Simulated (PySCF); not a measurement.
Gas-phase reaction: 3 NH + c-Si3H6 + 3 H2 → 3 H3SiNH2

Energies from PySCF, thermal terms from the rigid-rotor harmonic-oscillator model, ideal gas at 1 bar. † marks an energy on the PBE0/def2-TZVP geometry and frequencies; other levels use their own. CCSD(T) freezes the core. 6-31G* has spherical d functions here. Open shells (unrestricted): NH (multiplicity 3); the rest are closed-shell singlets. c-Si3H6, H3SiNH2: computed as isolated molecules; such fragments, hydroxides, amides, oligomers or adducts are transient or little studied in the gas. CCSD(T) isn't extrapolated to the basis-set limit; its ΔH°(298 K) is -1355.2 kJ in def2-SVP and -1426.8 kJ in def2-TZVPP. The harmonic model lacks anharmonicity and excited electronic states, which grow with temperature; levels with a mode under 35 cm⁻¹ are left out. Internal rotation in H3SiNH2 is treated as a harmonic vibration of one conformer, which makes the entropy rough.

ΔH° and ΔS° at 298 K: BLYP/def2-TZVP† -1416 kJ, -449 J/K; CCSD(T)/def2-SVP† -1355 kJ, -449 J/K; CCSD(T)/def2-TZVPP† -1427 kJ, -449 J/K; HF/6-31G* -974 kJ, -441 J/K.

**Question.** With the heat capacities included, give log10 K (1 bar) at 500, 1000, 1400, 1800, 2500 K from BLYP/def2-TZVP†, CCSD(T)/def2-SVP†, CCSD(T)/def2-TZVPP†, HF/6-31G*.

**Answer.** 
```
T (K)  BLYP/def2-TZVP†  CCSD(T)/def2-SVP†  CCSD(T)/def2-TZVPP†  HF/6-31G*
-----  ---------------  -----------------  -------------------  ---------
500              124.0              117.7                125.1       78.3
1000              49.1               45.9                 49.7       26.3
1400              27.7               25.4                 28.1       11.4
1800              15.9               14.1                 16.2        3.2
2500               4.4                3.1                  4.6       -4.7
```
